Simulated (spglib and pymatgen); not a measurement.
```
CELL_PARAMETERS angstrom
     -3.94640     8.14694     2.47933
      3.94640    -8.14694     2.47933
      3.94640     8.14694    -2.47933
ATOMIC_POSITIONS crystal
  Nb 0.06364 0.25576 0.31940
  Nb 0.93636 0.74424 0.68060
  Nb 0.43636 0.75576 0.19212
  Nb 0.56364 0.24424 0.80788
  Nb 0.35660 0.38644 0.74304
  Nb 0.64340 0.61356 0.25696
  Nb 0.14340 0.88644 0.02984
  Nb 0.85660 0.11356 0.97016
  Cr 0.05655 0.75000 0.30655
  Cr 0.94345 0.25000 0.69345
  Cr 0.44345 0.75000 0.69345
  Cr 0.55655 0.25000 0.30655
  Si 0.75000 0.75000 0.00000
  Si 0.25000 0.25000 0.00000
  Si 0.42958 0.08206 0.51164
  Si 0.57042 0.91794 0.48836
  Si 0.07042 0.58206 0.65248
  Si 0.92958 0.41794 0.34752
  Si 0.21794 0.20611 0.42405
  Si 0.78206 0.79389 0.57595
  Si 0.28206 0.70611 0.98817
  Si 0.71794 0.29389 0.01183
```

Q: Give it as an XYZ file.

A: 
```xyz
22
Lattice="-3.9464 8.1469 2.4793 3.9464 -8.1469 2.4793 3.9464 8.1469 -2.4793" Properties=species:S:1:pos:R:3 pbc="T T T"
Nb     2.0187     1.0369     0.0000
Nb     1.9277     7.1100     2.4793
Nb     2.0187    -1.0369     2.4793
Nb     1.9277     9.1839     0.0000
Nb     3.0501     5.8104     0.0000
Nb     0.8963     2.3365     2.4793
Nb     3.0501    -5.8104     2.4793
Nb     0.8963    13.9573     0.0000
Cr     3.9464    -3.1521     1.2397
Cr     0.0000    11.2990     1.2397
Cr     3.9464     3.1521     1.2397
Cr     0.0000     4.9949     1.2397
Si     0.0000     0.0000     3.7190
Si     0.0000     0.0000     1.2397
Si     0.6477     6.9995     0.0000
Si     3.2987     1.1474     2.4793
Si     4.5941     1.1474     0.0000
Si    -0.6477     6.9995     2.4793
Si     1.6268     3.5511     0.0000
Si     2.3196     4.5959     2.4793
Si     5.5732     4.5959     0.0000
Si    -1.6268     3.5511     2.4793
```

Coordinates from mp-3276 of the Materials Project (computed, not measured). (spglib and pymatgen; tolerance 0.01 Å.)
